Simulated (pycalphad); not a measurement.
Source of the numbers: pycalphad with the COST 507 light-alloy database (1999); pressure 1 atm. The database dates from 1999; later assessments differ in places, in temperatures and in the compounds included. Phase fractions are per mole of atoms. Diffusion is slow at the low end, where real alloys seldom reach equilibrium.

Task: Give the equilibrium state of Al-0.42Mg-0.43Cu (at.%) at 460 K.

Result: fcc, fraction 0.986, with 0.16 Mg, 0.04 Cu at.%; SPHASE, fraction 0.010, with 25.0 Mg, 25.0 Cu at.%; ALCU_THETA, fraction 0.004, with no Mg, 33.3 Cu at.%.

Task: Give the equilibrium state of Al-0.42Mg-0.43Cu (at.%) at 580 K.

Result: fcc, fraction 0.994, with 0.42 Mg, 0.24 Cu at.%; ALCU_THETA, fraction 0.006, with no Mg, 33.1 Cu at.%.

Database names, with the compositions (at.%) that they take in these runs: ALCU_THETA: Al 67 Cu 33; SPHASE: Al 50 Mg 25 Cu 25. An entry "none" or "no" means that the model of the phase leaves that element out.
